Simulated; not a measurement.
Band structure of PdAu₃ (P1, 4 atoms in the cell).

```
PdAu3
1.0
   -2.05260     2.05260     4.00265
    2.05260    -2.05260     4.00265
    2.05260     2.05260    -4.00265
Pd Au
1 3
Direct
  0.96939   0.00369   0.98641
  0.76710   0.22851   0.49291
  0.26087   0.76775   0.52682
  0.50264   0.50005   0.99385
```

Level of theory: PBEsol, PAW files made with PBE (plane waves).

Settings: basis.ecutwfc = 30.9 Ry; kpoints.mp_grid.grid = 5 5 6; hamiltonian.xc = pbesol; hamiltonian.pseudopotentials = {kind: paw} (the program's default PAW files); scf.occupations.method = gaussian; scf.occupations.width = 0.0037 Ry; kpoints.band_path.npoints = 8.

The starting cell comes from a database of computed structures (which also holds hypothetical and non-ambient phases and stackings), without a prior relaxation at this level. Its atoms were displaced at random from the sites of space group no. 139. Spin-orbit coupling is off. Spin polarisation is off.

Levels in eV from the Fermi level, bands 35 to 42:
```
point     35     36     37     38     39    40    41    42
-----  -----  -----  -----  -----  -----  ----  ----  ----
Γ      -0.79  -0.74  -0.50   1.98   4.97  5.77  6.64  6.75
X      -0.95  -0.87  -0.55  -0.18   0.11  0.75  3.52  4.65
Y      -1.02  -0.98  -0.61  -0.49   0.20  0.88  5.37  6.21
S      -1.61  -1.31  -0.65  -0.27  -0.17  5.06  6.12  8.68
Z      -0.85  -0.64  -0.61  -0.49   1.59  1.61  5.97  7.47
S1     -1.61  -1.31  -0.65  -0.27  -0.17  5.06  6.12  8.68
N      -1.50  -1.40  -0.99  -0.65   2.55  3.69  7.26  7.85
P      -1.25  -1.15  -0.06   0.00   0.49  0.74  5.61  5.70
Y1     -1.04  -1.00  -0.58  -0.48   0.17  0.92  5.39  6.24
```

Bands cross the Fermi level along this path, so the cell is metallic at this level.

Keys are those of the program.
